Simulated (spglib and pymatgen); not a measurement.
```cif
data_C16Fe48Mo48
_chemical_formula_sum 'Fe48 Mo48 C16'
_space_group_name_H-M_alt 'Fd-3m :1'
_space_group_IT_number 227
_space_group_name_Hall 'F 4d 2 3 -1d'
_cell_length_a 11.06483
_cell_length_b 11.06483
_cell_length_c 11.06483
_cell_angle_alpha 90.000
_cell_angle_beta 90.000
_cell_angle_gamma 90.000
loop_
_atom_site_label
_atom_site_type_symbol
_atom_site_symmetry_multiplicity
_atom_site_Wyckoff_symbol
_atom_site_fract_x
_atom_site_fract_y
_atom_site_fract_z
_atom_site_occupancy
Fe1 Fe 16 c 0.12500 0.12500 0.12500 1
Fe2 Fe 32 e 0.32672 0.32672 0.32672 1
Mo1 Mo 48 f 0.00000 0.00000 0.29700 1
C1 C 16 d 0.62500 0.62500 0.62500 1
```

**Question.** How many optical modes are there at Γ, of which symmetry, and which show in IR and Raman spectra?

**Answer.** Point group m-3m, 28 atoms in the primitive cell, 84 modes. Γ = 2A1g + 2Eg + 3T1g + 5T2g + 4A2u + 4Eu + 9T1u + 5T2u. Acoustic: T1u. IR active: 8T1u. Raman active: 2A1g + 2Eg + 5T2g. Silent: 3T1g + 4A2u + 4Eu + 5T2u. (Labels as in phonopy's character tables, standard setting.)

The structure is the DFT-relaxed one (GGA, GGA+U or r2SCAN) of Materials Project entry mp-1193060. (spglib and pymatgen; tolerance 0.01 Å.)
